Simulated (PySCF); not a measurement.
Gas-phase reaction: 3 H3SiCCH ⇌ c-Si3H6 + 6 CH

Energies from PySCF (xtb for GFN2), thermal terms from the rigid-rotor harmonic-oscillator model, ideal gas at 1 bar. † marks an energy on the PBE0/def2-TZVP geometry and frequencies; other levels use their own. 6-31G* has spherical d functions here. Open shells (unrestricted): CH (multiplicity 2, electronic degeneracy 4); the rest are closed-shell singlets. GFN2 has no spin-polarisation term. Spin-orbit splitting is ignored; it lowers the true energy and changes the entropy of CH. B3LYP is the form with VWN-RPA correlation. c-Si3H6: computed as isolated molecules; such fragments, hydroxides, amides, oligomers or adducts are transient or little studied in the gas. The harmonic model lacks anharmonicity and excited electronic states, which grow with temperature; levels with a mode under 35 cm⁻¹ are left out. Warning, spin contamination: CH (B3LYP/def2-TZVP†, M06-2X/def2-TZVP†, PBE/def2-SVP).

ΔH° and ΔS° at 298 K: B3LYP/6-31G* 3072 kJ, 599 J/K; B3LYP/def2-TZVP† 3079 kJ, 600 J/K; GFN2-xTB 3785 kJ, 597 J/K; M06-2X/def2-TZVP† 3154 kJ, 600 J/K; PBE/def2-SVP 3234 kJ, 602 J/K.

Question: With the heat capacities included, give log10 K (1 bar) at 500, 1000, 1800, 2000, 2500 K from B3LYP/6-31G*, B3LYP/def2-TZVP†, GFN2-xTB, M06-2X/def2-TZVP†, PBE/def2-SVP.

Answer: 
```csv
T (K),B3LYP/6-31G*,B3LYP/def2-TZVP†,GFN2-xTB,M06-2X/def2-TZVP†,PBE/def2-SVP
500,-289.3,-290.0,-364.0,-297.9,-306.1
1000,-128.4,-128.6,-165.9,-132.6,-136.7
1800,-57.0,-57.1,-78.1,-59.3,-61.6
2000,-48.1,-48.2,-67.1,-50.2,-52.3
2500,-32.2,-32.3,-47.5,-33.8,-35.5
```
